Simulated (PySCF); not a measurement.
Gas-phase reaction: SiI4 + 2 F ⇌ 2 I2 + SiF2

Computed with PySCF and rigid-rotor harmonic-oscillator thermochemistry at 1 bar. † marks an energy on the PBE0/def2-TZVP geometry and frequencies; other levels use their own. MP2 freezes the core. Open shells (unrestricted): F (multiplicity 2, electronic degeneracy 6); the rest are closed-shell singlets. Spin-orbit splitting is ignored; it lowers the true energy and changes the entropy of F. I: scalar-relativistic def2 core potential, no spin-orbit coupling. MP2 isn't extrapolated to the basis-set limit; its ΔH°(298 K) is -459.3 kJ in def2-SVP and -492.9 kJ in def2-TZVPP. The harmonic model lacks anharmonicity and excited electronic states, which grow with temperature; levels with a mode under 35 cm⁻¹ are left out. Soft modes under 120 cm⁻¹ make the harmonic entropy rough for SiI4.

ΔH° and ΔS° at 298 K: M06-2X/def2-TZVP† -527 kJ, 41 J/K; MP2/def2-TZVPP† -493 kJ, 41 J/K; PBE/def2-SVP -540 kJ, 41 J/K; PBE/def2-TZVP† -561 kJ, 41 J/K.

Q: With the heat capacities included, give log10 K (1 bar) at 500, 800, 1400, 1600, 2000 K from M06-2X/def2-TZVP†, MP2/def2-TZVPP†, PBE/def2-SVP, PBE/def2-TZVP†.

A: 
| T (K) | M06-2X/def2-TZVP† | MP2/def2-TZVPP† | PBE/def2-SVP | PBE/def2-TZVP† |
|---|---|---|---|---|
| 500 | 57.0 | 53.5 | 58.5 | 60.6 |
| 800 | 36.1 | 33.9 | 37.0 | 38.4 |
| 1400 | 21.0 | 19.7 | 21.5 | 22.2 |
| 1600 | 18.4 | 17.3 | 18.9 | 19.5 |
| 2000 | 14.8 | 13.9 | 15.2 | 15.7 |
